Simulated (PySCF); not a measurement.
p-xylylene (C8H8), SMILES c1cc(=C)ccc1=C.

Geometry optimised at B3LYP-D3(BJ)/def2-SVP.

Computed with PySCF with PBE/def2-TZVP.

The molecule is in vacuum.

```json
{
 "total_energy": "-309.31418 hartree",
 "point_group": "D2h",
 "highest_occupied_level": "-5.10 eV",
 "lowest_empty_level": "-2.64 eV",
 "orbital_gap": "2.47 eV",
 "dipole_moment": "0.00 D",
 "quadrupole, principal values (traceless, Buckingham form, about the centre of nuclear charge)": "-9.80, 3.98, 5.82 D·Å"
}
```
